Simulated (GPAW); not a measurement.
## How SrAl2Pt3 absorbs and reflects light

Aim: the dielectric function of SrAl2Pt3, and the optical constants that follow from it. The cell comes from an older database entry, whose edges can differ from later determinations, mostly by under a per cent.

Calculated with GPAW 26.7.0; DFT, PBE, plane-wave PAW (GPAW data sets), scalar-relativistic, RPA, optical limit.

Report form: the programs' logs are mostly left out.

## (1) The starting structure

The structure is hexagonal, space group P6/mmm (No. 191). The conventional cell has a = 5.663 Å, b = 5.663 Å, c = 3.894 Å, α = 90.00°, β = 90.00°, γ = 120.00°. Nearest to Pt lie 4 Al at 2.54 Å and 4 Pt at 2.83 Å and 4 Sr at 3.44 Å. Nearest to Sr lie 6 Al at 3.27 Å and 12 Pt at 3.44 Å. Nearest to Al lie 6 Pt at 2.54 Å and 3 Al at 3.27 Å and 3 Sr at 3.27 Å. Farther neighbours are not listed.

## (2) Ground state

The self-consistent density comes first; it also tells whether there is a gap, which decides the occupations and the need for a Drude term.

This step: DFT, PBE, plane-wave PAW (GPAW data sets), scalar-relativistic, ground state (GPAW 26.7.0).

gs.py

```python
from ase import Atoms
from ase.dft.bandgap import bandgap
from gpaw import GPAW, PW, FermiDirac

atoms = Atoms(['Pt', 'Pt', 'Pt', 'Sr', 'Al', 'Al'],
              cell=[[5.662900000000, 0.000000000000, 0.000000000000],
                    [-2.831450000000, 4.904215259100, 0.000000000000],
                    [0.000000000000, 0.000000000000, 3.893900000000]],
              scaled_positions=[[0.000000000000, 0.500000000000, 0.500000000000],
                                [0.500000000000, 0.500000000000, 0.500000000000],
                                [0.500000000000, 0.000000000000, 0.500000000000],
                                [0.000000000000, 0.000000000000, 0.000000000000],
                                [0.333333333300, 0.666666666700, 0.000000000000],
                                [0.666666666700, 0.333333333300, 0.000000000000]],
              pbc=[True, True, True])
atoms.calc = GPAW(mode=PW(500), xc='PBE', kpts={'size': (6, 6, 6), 'gamma': True},
                  occupations=FermiDirac(0.05), maxiter=150, txt='gs.txt')
print('energy (eV)', atoms.get_potential_energy())
print('Fermi level (eV)', atoms.calc.get_fermi_level())
print('valence electrons', atoms.calc.get_number_of_electrons())
print('gap (eV)', bandgap(atoms.calc, output=None)[0])
print('direct gap (eV)', bandgap(atoms.calc, direct=True, output=None)[0])
atoms.calc.write('gs.gpw')
```

Started as:

```
$ OMP_NUM_THREADS=1 python gs.py
```

Elapsed: 2.3 min, on 1 thread of Arm Neoverse N1, shared host; peak memory 0.23 GiB.

This step gave:

```
energy       : -34.33 eV
Fermi energy : 9.085 eV
electrons    : 64
```

There are states at the Fermi level within the smearing, so the occupations stay smeared and the carriers get a Drude term.

## (3) Bands for the response

The response needs many more empty bands than the density does.

This step: DFT, PBE, plane-wave PAW (GPAW data sets), scalar-relativistic, bands at fixed density (GPAW 26.7.0).

nscf.py

```python
from ase.dft.bandgap import bandgap
from gpaw import GPAW, FermiDirac

calc = GPAW('gs.gpw').fixed_density(kpts={'size': (9, 9, 11), 'gamma': True}, nbands=87, convergence={'bands': 81},
                                    occupations=FermiDirac(0.05), txt='nscf.txt')
print('gap (eV)', bandgap(calc, output=None)[0])
print('direct gap (eV)', bandgap(calc, direct=True, output=None)[0])
print('top band over the Fermi level (eV)', min(calc.get_eigenvalues(kpt=k)[80] for k in range(len(calc.get_ibz_k_points()))) - calc.get_fermi_level())
calc.write('full.gpw', mode='all')
```

Started as:

```
$ OMP_NUM_THREADS=1 python nscf.py
```

Run time: 17 min. Hardware: 1 thread; peak memory 0.52 GiB.

## (4) Dielectric function, RPA

Transitions between filled and empty bands, summed over the zone, give the optical response, so mesh, band count and broadening shape it.

The induced potential is part of this response.

This step: DFT, PBE, plane-wave PAW (GPAW data sets), scalar-relativistic, RPA, optical limit (GPAW 26.7.0).

df.py

```python
from gpaw.response.df import DielectricFunction

df = DielectricFunction('full.gpw', frequencies={'type': 'nonlinear', 'domega0': 0.03, 'omega2': 8},
                        ecut=50,
                        eta=0.15,
                        nbands=81,
                        rate=0.05,
                        txt='df.txt')
for direction in ['x', 'z']:
    df.get_dielectric_function(xc='RPA', direction=direction, filename=f'df_{direction}.csv')
```

Started as:

```
$ OMP_NUM_THREADS=1 python df.py
```

Wall time 3.4 min (1 thread); peak memory 0.46 GiB.

Some rows of df_x.csv (energy; Re and Im without local fields; Re and Im with them):

```text
0.000000, 2221.088106, 0.000000, 2220.763935, 0.000000
0.429336, 30.787746, 43.311554, 30.463031, 43.324219
0.878195, -5.875561, 44.052052, -6.241539, 44.125780
1.347938, -0.867093, 24.480716, -1.258507, 24.510455
1.840057, -1.582331, 15.128041, -2.113400, 15.218950
2.356191, -3.350591, 12.192343, -3.999891, 12.028288
2.898142, -2.076873, 6.722043, -2.585730, 6.415313
3.467895, 0.920438, 4.774915, 0.463942, 4.417288
4.067647, 2.163610, 6.212941, 1.871180, 5.656999
4.699832, 1.530060, 5.706450, 1.407244, 5.402238
5.367152, 1.463292, 6.362221, 1.194229, 5.807097
6.072622, 0.399203, 5.344634, 0.411162, 4.921203
6.819608, 0.329645, 5.203717, 0.325693, 4.798463
7.611886, -0.481987, 4.643597, -0.241442, 4.402005
8.453705, -0.622047, 3.790366, -0.443213, 3.572594
9.349861, -0.695124, 3.510166, -0.472444, 3.377286
10.305790, -0.867220, 2.530957, -0.763072, 2.491537
11.327680, -0.823711, 1.875364, -0.801131, 1.876867
12.422601, -0.456358, 1.466005, -0.418414, 1.428231
13.598673, -0.109174, 1.229951, -0.138753, 1.212242
```

The Im ε has structure finer than the step of the table below, so its rows give means over 0.5 eV, whole bins alone (the curve runs from 0.305 to 14.0 eV). Peaks (eV: height): E ∥ x 0.65: 59.3; E ∥ z 4.16: 4.63, 5.97: 4.49.

Sum at mesh points, not converged in k. Im ε against photon energy; means over each step:

| photon energy (eV) | E ∥ x | E ∥ z |
| --- | --- | --- |
| 1.0 | 35.6 | 31.8 |
| 1.5 | 21.7 | 8.83 |
| 2.0 | 15.2 | 4.07 |
| 2.5 | 10.2 | 2.11 |
| 3.0 | 6.15 | 2.17 |
| 3.5 | 4.70 | 2.63 |
| 4.0 | 5.54 | 4.18 |
| 4.5 | 5.56 | 3.44 |
| 5.0 | 5.48 | 3.23 |
| 5.5 | 5.82 | 3.59 |
| 6.0 | 5.05 | 4.31 |
| 6.5 | 4.76 | 3.59 |
| 7.0 | 4.59 | 2.99 |
| 7.5 | 4.48 | 2.73 |
| 8.0 | 3.99 | 2.52 |
| 8.5 | 3.49 | 2.61 |
| 9.0 | 3.29 | 2.45 |
| 9.5 | 3.24 | 2.55 |
| 10.0 | 2.75 | 2.38 |
| 10.5 | 2.37 | 2.37 |
| 11.0 | 2.21 | 1.96 |
| 11.5 | 1.77 | 1.95 |
| 12.0 | 1.59 | 1.77 |
| 12.5 | 1.41 | 1.36 |
| 13.0 | 1.30 | 1.33 |
| 13.5 | 1.23 | 1.11 |

Values under 1 per cm are given as 1; sum at mesh points, not converged in k. Table of absorption coefficient by photon energy:

| photon energy (eV) | E ∥ x (1/cm) | E ∥ z (1/cm) |
| --- | --- | --- |
| 0.492 | 1.8e5 | 5.9e5 |
| 1.010 | 4.4e5 | 7.8e5 |
| 1.486 | 5.3e5 | 7.4e5 |
| 1.985 | 5.9e5 | 7.2e5 |
| 2.508 | 6.9e5 | 6.0e5 |
| 3.018 | 6.0e5 | 4.6e5 |
| 3.510 | 4.8e5 | 3.8e5 |
| 3.980 | 5.6e5 | 5.3e5 |
| 4.516 | 6.7e5 | 5.6e5 |
| 4.981 | 7.1e5 | 5.8e5 |
| 5.515 | 8.9e5 | 6.3e5 |
| 6.021 | 9.2e5 | 8.6e5 |
| 6.494 | 9.6e5 | 8.5e5 |
| 6.985 | 1.1e6 | 8.8e5 |
| 7.496 | 1.2e6 | 8.5e5 |
| 8.026 | 1.2e6 | 8.4e5 |
| 8.516 | 1.2e6 | 9.4e5 |
| 9.023 | 1.2e6 | 9.3e5 |
| 9.483 | 1.4e6 | 1.0e6 |
| 10.026 | 1.4e6 | 1.1e6 |
| 10.519 | 1.3e6 | 1.2e6 |
| 11.029 | 1.4e6 | 1.1e6 |
| 11.479 | 1.3e6 | 1.2e6 |
| 12.023 | 1.3e6 | 1.3e6 |
| 12.504 | 1.2e6 | 1.1e6 |
| 13.000 | 1.2e6 | 1.1e6 |
| 13.512 | 1.1e6 | 1.1e6 |

Sum at mesh points, not converged in k. The reflectivity at normal incidence by photon energy; read off at these points:

| photon energy (eV) | E ∥ x (%) | E ∥ z (%) |
| --- | --- | --- |
| 0.500 | 63.5 | 93.0 |
| 0.750 | 67.6 | 85.9 |
| 0.813 | 68.1 | 85.6 |
| 1.000 | 63.9 | 88.0 |
| 1.250 | 57.7 | 88.8 |
| 1.500 | 57.4 | 87.8 |
| 1.750 | 54.8 | 84.9 |
| 2.000 | 51.9 | 85.1 |
| 2.250 | 53.5 | 84.1 |
| 2.500 | 52.9 | 78.2 |
| 2.750 | 48.4 | 64.0 |
| 3.000 | 41.4 | 46.8 |
| 3.250 | 35.3 | 31.3 |
| 3.500 | 26.0 | 20.0 |
| 3.750 | 25.8 | 19.5 |
| 4.000 | 27.0 | 24.8 |
| 4.250 | 29.1 | 30.2 |
| 4.500 | 28.0 | 23.6 |
| 4.750 | 27.4 | 21.8 |
| 5.000 | 26.7 | 20.5 |
| 5.250 | 29.3 | 18.7 |
| 5.500 | 30.4 | 20.3 |
| 5.750 | 30.8 | 22.2 |
| 6.000 | 29.4 | 26.5 |
| 6.250 | 28.4 | 27.9 |
| 6.500 | 27.9 | 24.8 |
| 6.750 | 28.5 | 27.2 |
| 7.000 | 29.2 | 24.8 |
| 7.250 | 28.2 | 22.1 |
| 7.500 | 30.0 | 20.9 |
| 7.750 | 30.1 | 21.4 |
| 8.000 | 31.5 | 19.0 |
| 8.250 | 29.6 | 18.5 |
| 8.500 | 29.5 | 19.8 |
| 8.750 | 28.2 | 19.7 |
| 9.000 | 27.1 | 18.2 |
| 9.250 | 28.2 | 19.1 |
| 9.500 | 30.4 | 19.4 |
| 9.750 | 31.0 | 21.0 |
| 10.000 | 31.6 | 21.2 |
| 10.250 | 30.6 | 19.6 |
| 10.500 | 30.0 | 23.0 |
| 10.750 | 28.8 | 23.4 |
| 11.000 | 30.6 | 22.3 |
| 11.250 | 32.2 | 20.2 |
| 11.500 | 30.6 | 20.4 |
| 11.750 | 28.5 | 22.9 |
| 12.000 | 27.3 | 24.4 |
| 12.250 | 27.2 | 25.8 |
| 12.500 | 25.6 | 21.9 |
| 12.750 | 24.5 | 20.1 |
| 13.000 | 22.6 | 20.7 |
| 13.250 | 21.9 | 21.7 |
| 13.500 | 21.0 | 21.1 |
| 13.750 | 19.9 | 18.5 |

Sum at mesh points, not converged in k. Loss function −Im 1/ε at q → 0 against energy loss; read off at these points:

| energy loss (eV) | E ∥ x | E ∥ z |
| --- | --- | --- |
| 0.50 | 0.0138 | 0.00299 |
| 1.00 | 0.0309 | 0.00792 |
| 1.50 | 0.0447 | 0.0136 |
| 2.00 | 0.0623 | 0.0241 |
| 2.50 | 0.0850 | 0.0582 |
| 3.00 | 0.157 | 0.266 |
| 3.34 | 0.209 | 0.418 |
| 3.50 | 0.221 | 0.386 |
| 4.00 | 0.162 | 0.222 |
| 4.50 | 0.172 | 0.305 |
| 5.00 | 0.170 | 0.298 |
| 5.50 | 0.163 | 0.240 |
| 6.00 | 0.199 | 0.219 |
| 6.50 | 0.207 | 0.284 |
| 7.00 | 0.220 | 0.344 |
| 7.50 | 0.221 | 0.363 |
| 8.00 | 0.243 | 0.397 |
| 8.50 | 0.278 | 0.366 |
| 9.00 | 0.304 | 0.401 |
| 9.50 | 0.293 | 0.389 |
| 10.00 | 0.328 | 0.431 |
| 10.50 | 0.389 | 0.411 |
| 11.00 | 0.396 | 0.513 |
| 11.50 | 0.488 | 0.507 |
| 12.00 | 0.570 | 0.533 |
| 12.50 | 0.654 | 0.738 |
| 13.00 | 0.735 | 0.733 |
| 13.50 | 0.806 | 0.878 |
| 13.77 | 0.809 | 0.986 |

The Im ε, E ∥ x has structure finer than the step of the table below, so its rows give means over 0.5 eV, whole bins alone (the curve runs from 0.305 to 14.0 eV). Peaks (eV: height): without local fields 0.65: 59.3; with local fields 0.65: 59.3.

Sum at mesh points, not converged in k. Table of Im ε, E ∥ x by photon energy; means over each step:

| photon energy (eV) | without local fields | with local fields |
| --- | --- | --- |
| 1.0 | 35.6 | 35.6 |
| 1.5 | 21.6 | 21.7 |
| 2.0 | 15.1 | 15.2 |
| 2.5 | 10.4 | 10.2 |
| 3.0 | 6.48 | 6.15 |
| 3.5 | 5.08 | 4.70 |
| 4.0 | 6.08 | 5.54 |
| 4.5 | 5.97 | 5.56 |
| 5.0 | 5.80 | 5.48 |
| 5.5 | 6.38 | 5.82 |
| 6.0 | 5.50 | 5.05 |
| 6.5 | 5.13 | 4.76 |
| 7.0 | 5.02 | 4.59 |
| 7.5 | 4.83 | 4.48 |
| 8.0 | 4.20 | 3.99 |
| 8.5 | 3.70 | 3.49 |
| 9.0 | 3.50 | 3.29 |
| 9.5 | 3.35 | 3.24 |
| 10.0 | 2.82 | 2.75 |
| 10.5 | 2.43 | 2.37 |
| 11.0 | 2.22 | 2.21 |
| 11.5 | 1.79 | 1.77 |
| 12.0 | 1.64 | 1.59 |
| 12.5 | 1.43 | 1.41 |
| 13.0 | 1.31 | 1.30 |
| 13.5 | 1.25 | 1.23 |

From ε follow the optical constants at some laser and lamp lines:

| wavelength (nm) | n x | k x | R (%) x | 1/α x | n z | k z | R (%) z | 1/α z |
| --- | --- | --- | --- | --- | --- | --- | --- | --- |
| 1550 | 5.16 | 5.151 | 68.0 | 24 nm | 3.05 | 8.260 | 85.6 | 15 nm |
| 800 | 3.04 | 3.505 | 57.5 | 18 nm | 0.81 | 4.663 | 87.1 | 14 nm |
| 450 | 1.63 | 2.391 | 48.4 | 15 nm | 0.55 | 1.914 | 63.7 | 19 nm |
| 405 | 1.50 | 1.905 | 39.3 | 17 nm | 0.76 | 1.464 | 42.0 | 22 nm |
| 308 | 1.97 | 1.415 | 27.2 | 17 nm | 1.63 | 1.347 | 25.3 | 18 nm |
| 248 | 1.91 | 1.398 | 26.7 | 14 nm | 1.41 | 1.136 | 20.5 | 17 nm |
| 193 | 1.63 | 1.454 | 27.8 | 11 nm | 1.34 | 1.307 | 25.4 | 12 nm |

In reflection the computed colour is faintly yellow-green: x = 0.327, y = 0.353, luminous reflectivity 68 %.

## (5) Outcome

What this shows: At this level (PBE, RPA) SrAl2Pt3 is a metal. The mesh is too coarse to trust the carriers' weight, the reflectivity or the colour to better than tens of per cent. In reflection the computed colour is faintly yellow-green: x = 0.327, y = 0.353, luminous reflectivity 68 %. The carriers' damping of 0.05 eV is typed, not computed; it shapes the response at the lowest energies. Spin-orbit coupling is left out although heavy atoms are present. In this version of GPAW the matrix elements of the optical limit are incomplete, which can lower ε − 1 by up to a tenth where first-row anions or d states rule, and shift it by more in d metals. GPAW's carrier term has the form −ωp²/(ω + i·rate)², which damps like twice the rate and fails at low energy, so the curves leave the lowest energies out. The sum runs over mesh points 0.15 Å⁻¹ apart with no interpolation, so peaks are partly noise of the mesh, and the Drude plasma energy, a sum over the Fermi surface, isn't converged.

[Machine, clock and banner lines and Python warnings are left out of the logs.]

[Logs are printed without paths, hosts, clocks, repeated set-up lines and the standing remarks that a program may print on its own settings, such as how far it seeks lower states.]

[Hosts, paths, dates, database ids (printed as entryN), source tags and the programs' standing remarks are cut or masked in the printed files.]
